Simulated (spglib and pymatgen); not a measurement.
Film: K2CoF6, I4/mmm (No. 139), a = b = 5.6952 Å, c = 7.9210 Å, α = β = γ = 90.00°.

Substrate: MgO, Fm-3m (No. 225), a = b = c = 4.1940 Å, α = β = γ = 90.00°; face (001).

**Question.** How well do low-index faces of K2CoF6 match MgO (001)? Give a small common cell within about 3 % in length and 1 % in angle.

**Answer.** One answer among several that fit: lattice matching after Zur and McGill, cells up to 250 Å², about 3 % in length and 1 % in angle, strain as put on the film; geometry alone, chemistry at the interface ignored.

| film face | film meshes | substrate meshes | area (Å²) | side 1 (Å) | side 2 (Å) | angle (°) | strain 1 (%) | strain 2 (%) |
|---|---|---|---|---|---|---|---|---|
| (001) | 5 | 18 | 158.3 | 12.58 | 12.58 | 90.0 | -1.2 | -1.2 |
| (100) | none | – | – | – | – | – | – | – |
| (110) | 5 | 18 | 158.3 | 12.58 | 12.58 | 90.0 | +0.3 | -1.0 |
| (101) | none | – | – | – | – | – | – | – |

MgO: Structure: Materials Project mp-1265, relaxed with DFT.

Structure: Materials Project mp-1206883, relaxed with DFT. (spglib and pymatgen; tolerance 0.01 Å.)
